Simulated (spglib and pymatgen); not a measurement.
```cif
data_Ce4O12Sc4
_chemical_formula_sum 'Ce4 Sc4 O12'
_space_group_name_H-M_alt 'Pnma'
_space_group_IT_number 62
_space_group_name_Hall '-P 2ac 2n'
_cell_length_a 5.81908
_cell_length_b 8.04918
_cell_length_c 5.62210
_cell_angle_alpha 90.000
_cell_angle_beta 90.000
_cell_angle_gamma 90.000
loop_
_atom_site_label
_atom_site_type_symbol
_atom_site_symmetry_multiplicity
_atom_site_Wyckoff_symbol
_atom_site_fract_x
_atom_site_fract_y
_atom_site_fract_z
_atom_site_occupancy
Ce1 Ce 4 c 0.05466 0.25000 0.98705 1
Sc1 Sc 4 b 0.00000 0.00000 0.50000 1
O1 O 4 c 0.46075 0.25000 0.10713 1
O2 O 8 d 0.19952 0.55580 0.19812 1
```

Question: Describe the stacking of atomic layers parallel to (010) and the surface mesh of an ideal cut.

Answer: Surface mesh 5.622 Å × 5.819 Å, angle 90.0°, area 32.72 Å². The stacking repeats (up to a lateral shift) every 8.049 Å. Layers (atoms within 0.1 Å grouped), per mesh:

| layer | height (Å) | atoms | formal charge | gap to next (Å) |
|---|---|---|---|---|
| 1 | 0.00 | O2 | -4 | 0.45 |
| 2 | 0.45 | Sc2 | +6 | 0.45 |
| 3 | 0.90 | O2 | -4 | 1.56 |
| 4 | 2.46 | Ce2 O2 | +2 | 1.56 |
| 5 | 4.02 | O2 | -4 | 0.45 |
| 6 | 4.47 | Sc2 | +6 | 0.45 |
| 7 | 4.92 | O2 | -4 | 1.56 |
| 8 | 6.49 | Ce2 O2 | +2 | 1.56 |

With formal charges Ce +3, Sc +3, O -2: every repeat unit of whole layers carries a dipole, Tasker type III (polar); the ideal cut needs charge compensation.

Structure: Materials Project mp-777413, relaxed with DFT. Analysis: spglib and pymatgen, 0.01 Å.
